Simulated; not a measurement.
# Step by step: energy of one form of Pt over another

Subject: the energy of one form of Pt over another. The value is E(A) − E(B), in meV per atom.

A: Pt (fcc, Fm-3m), 1 atom in the cell. Conventional cell: a = b = c = 3.972 Å, α = β = γ = 90.00°.

B: Pt (bcc, Im-3m), 1 atom in the cell; this is a structure built by hand that this text hasn't matched to a measured one.
```yaml
crystal:
  lattice:
    - [-1.58212, 1.58212, 1.58212]
    - [1.58212, -1.58212, 1.58212]
    - [1.58212, 1.58212, -1.58212]
  atoms:
    - { symbol: Pt, position: [0.00000, 0.00000, 0.00000] }
```

The program with PAW potentials; structures come from PBE relaxations, nuclei static, no net charge. The program runs with its PAW set soft_1. Other levels take these structures. The lattices are those relaxed with PBE, so at other levels the solids can be strained, which adds to the spread. A dispersion term (D3(BJ), or D4 for r2SCAN) was computed beside these levels and is taken off wherever the name lacks it. The runs are scalar-relativistic, without spin-orbit coupling. No phonons were computed, so the higher form may be unstable once its symmetry is let go.

Total energies of the cells in eV, at zero smearing width. They compare only within one column; the weights balance every element.

```tsv
cell	atoms	weight	PBE	PBE+D3(BJ)
A: Pt (fcc)	1	+1	-12524.70942	-12525.45857
B: Pt (bcc)	1	−1	-12524.61240	-12525.35194
```

PBE: (-12524.70942) − (-12524.61240) = -0.097 eV; dividing by the one atom gives -97 meV/atom.

PBE+D3(BJ): (-12525.45857) − (-12525.35194) = -0.107 eV; dividing by the one atom gives -107 meV/atom.

What follows from the PBE value: Against the thermal energy at 300 K, k_BT = 25.9 meV, the difference of 97.0 meV per atom is 3.7 k_BT. To turn the order at 1000 K, where k_BT = 86.2 meV, the higher one would need 1.1 k_B per atom more entropy.
